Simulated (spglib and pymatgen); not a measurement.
Space group Fm-3m (No. 225); a = b = c = 10.580 Å, α = β = γ = 90.00°

```tsv
atom	site	symmetry	x	y	z
Hf	8c	-43m	0.2500	0.2500	0.2500
Ni	4a	m-3m	0.0000	0.0000	0.0000
Ni	32f	.3m	0.3860	0.3860	0.3860
Ni	48h	m.m2	0.0000	0.1697	0.1697
B	24e	4m.m	0.0000	0.0000	0.2675
```

**Question.** List the strongest reflections for Cu Kα radiation (λ = 1.54184 Å).

**Answer.** Simulated powder pattern, Cu Kα, λ = 1.54184 Å (kinematic, ideal powder, no thermal factors, no anomalous dispersion; the 30 strongest lines at most, above 1 %, up to 2θ = 90°):

```json
[
 {"2θ (°)": "16.76", "d (Å)": "5.290", "I/Imax (%)": "22", "hkl": "(200)"},
 {"2θ (°)": "23.79", "d (Å)": "3.741", "I/Imax (%)": "19", "hkl": "(220)"},
 {"2θ (°)": "29.24", "d (Å)": "3.054", "I/Imax (%)": "2.5", "hkl": "(222)"},
 {"2θ (°)": "38.04", "d (Å)": "2.366", "I/Imax (%)": "81", "hkl": "(420)"},
 {"2θ (°)": "41.83", "d (Å)": "2.160", "I/Imax (%)": "74", "hkl": "(422)"},
 {"2θ (°)": "44.50", "d (Å)": "2.036", "I/Imax (%)": "100", "hkl": "(333)+(511)"},
 {"2θ (°)": "48.68", "d (Å)": "1.870", "I/Imax (%)": "40", "hkl": "(440)"},
 {"2θ (°)": "51.07", "d (Å)": "1.788", "I/Imax (%)": "26", "hkl": "(531)"},
 {"2θ (°)": "51.85", "d (Å)": "1.763", "I/Imax (%)": "2.5", "hkl": "(600)+(442)"},
 {"2θ (°)": "54.88", "d (Å)": "1.673", "I/Imax (%)": "13", "hkl": "(620)"},
 {"2θ (°)": "57.08", "d (Å)": "1.613", "I/Imax (%)": "2.1", "hkl": "(533)"},
 {"2θ (°)": "57.81", "d (Å)": "1.595", "I/Imax (%)": "23", "hkl": "(622)"},
 {"2θ (°)": "62.71", "d (Å)": "1.482", "I/Imax (%)": "1.2", "hkl": "(711)+(551)"},
 {"2θ (°)": "66.09", "d (Å)": "1.414", "I/Imax (%)": "7.6", "hkl": "(642)"},
 {"2θ (°)": "71.31", "d (Å)": "1.323", "I/Imax (%)": "7.2", "hkl": "(800)"},
 {"2θ (°)": "73.86", "d (Å)": "1.283", "I/Imax (%)": "24", "hkl": "(644)+(820)"},
 {"2θ (°)": "76.38", "d (Å)": "1.247", "I/Imax (%)": "42", "hkl": "(660)+(822)"},
 {"2θ (°)": "78.25", "d (Å)": "1.222", "I/Imax (%)": "12", "hkl": "(751)+(555)"},
 {"2θ (°)": "78.87", "d (Å)": "1.214", "I/Imax (%)": "4.0", "hkl": "(662)"},
 {"2θ (°)": "83.19", "d (Å)": "1.161", "I/Imax (%)": "6.3", "hkl": "(911)+(753)"},
 {"2θ (°)": "83.80", "d (Å)": "1.154", "I/Imax (%)": "1.4", "hkl": "(842)"},
 {"2θ (°)": "86.24", "d (Å)": "1.128", "I/Imax (%)": "3.8", "hkl": "(664)"},
 {"2θ (°)": "88.07", "d (Å)": "1.109", "I/Imax (%)": "3.1", "hkl": "(931)"}
]
```

Structure: Materials Project mp-1194313, relaxed with DFT. By spglib and pymatgen, symprec 0.01 Å.
